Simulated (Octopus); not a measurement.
Octopus 16.4 input:

```
CalculationMode = gs
UnitsOutput = eV_Angstrom
PseudopotentialSet = hgh_lda
XCFunctional = gga_x_b88 + gga_c_lyp
Radius = 6.5*angstrom
Spacing = 0.25*angstrom
SpinComponents = spin_polarized
ExtraStates = 1
MaximumIter = 120
%Coordinates
 "Rb" | 0.0000*angstrom | 0.0000*angstrom | 0.0000*angstrom
%
%Occupations
 1 | 0
 0 | 0
%
```

### Question
How many valence electrons does the run hold, and roughly how many grid points?

### Answer
1 electrons, about 74000 points.

### Question
What occupied eigenvalues does it converge to?

### Answer
spin up -2.43 eV; spin down none.
